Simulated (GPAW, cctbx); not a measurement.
## MgO with Zn on a Mg site: what bonding does to one electron reflection, worked out

MgO with Zn on a Mg site, Fm-3m (no. 225), a = 8.5261 Å, b = 8.5261 Å, c = 8.5261 Å, α = 90.00°, β = 90.00°, γ = 90.00°.

```
atom  mult.       x    y    z
 Zn1      4       0    0    0
 Mg1     24     1/4  1/4    0
 Mg2      4     1/2    0    0
  O1     24  0.2530    0    0
  O2      8     1/4  1/4  3/4
```

The cell is our own: MgO with Zn on a Mg site, neutral, in a cell of 16 atoms, repeated periodically, so this is a dense ordered array of defects; cell and atoms are relaxed.

A DFT run (GPAW, PBE, 550 eV, 4×4×4 k-points, Fermi–Dirac width 0.1 eV) gives the static X-ray structure factor of 222 as 151.275 e for the conventional cell; superposed free atoms give 162.480 e. **Problem.** Find the Fourier component V of the crystal potential and the two-beam extinction distance at 300 kV in both cases.

### 1. Geometry

The cell volume is Ω = 619.79 Å³ and d(222) = 2.4613 Å, so g = 1/d = 0.4063 Å⁻¹.

### 2. The nuclei

Electrons feel nuclei as well as electrons, so the nuclear charges are summed with the same phases.

Phase sums Σ exp(2πi h·x), turned so that the total is real and positive: Zn +4.000, Mg +28.000, O -31.983. Then F_Z = 30 × (+4.000) + 12 × (+28.000) + 8 × (-31.983) = 200.14 e. The electron term has the same sign for this reflection.

### 3. Mott–Bethe

Poisson's equation, term by term, gives V = (e/4πε₀)(F_Z − F)/(πΩg²), with e/4πε₀ = 14.3996 V Å.

The prefactor is 14.3996 × 2.4613²/(π × 619.79) = 0.04480 V per electron. Free atoms: (200.14 − 162.480) × 0.04480 = 1.687 V. Crystal: (200.14 − 151.275) × 0.04480 = 2.189 V. F changes by -6.90 % and V by +29.8 %: the same 11.20 e is measured against F_Z − F = 37.7 e in place of F = 162.5 e.

### 4. Extinction distance

In the two-beam case ξ = 1/(λU) with U = 2γm₀eV/h², that is ξ = 150.41 V Å²/(γλV).

At 300 kV, λ = 0.01969 Å and γ = 1.5871. Free atoms: ξ = 2853 Å. Crystal: ξ = 2199 Å. The thickness fringes go as sin²(πt/ξ), so the two patterns slip by a quarter of a period when t|1/ξ₁ − 1/ξ₀| = 1/4, at t ≈ 240 nm. Thermal motion, absorption and many-beam coupling, left out here, change a real pattern.

### 5. Answer

V(222) is 2.19 V against 1.69 V, and ξ is 2199 against 2853 Å. Limits: static atoms, two beams.

Run times and hardware (Mg7ZnO8), on shared hosts:

| program | run | level | atoms | k-mesh | cutoff | hardware | wall time |
| --- | --- | --- | --- | --- | --- | --- | --- |
| GPAW | relaxation | PBE | 16 | 3×3×3 | 900 eV | 8 MPI ranks of Arm Neoverse V1 | 1.7 min |
| GPAW | SCF and density | PBE | 16 | 4×4×4 | 550 eV | 8 MPI ranks of Arm Neoverse V1 | 43 s |
| cctbx | structure factors | – | – | – | – | 1 thread of Arm Neoverse V1 | 0.47 s |

Each time is that of one step. Some steps read the files of earlier runs, which need not all be listed here.

[Outputs are excerpts: Python notices, other lines and further rows are left out; steps that failed or that the build refused (PBEsol, TPSS) are not shown.]

[Logs are printed without paths, hosts, clocks, repeated set-up lines and the standing remarks that a program may print on its own settings, such as how far it seeks lower states.]
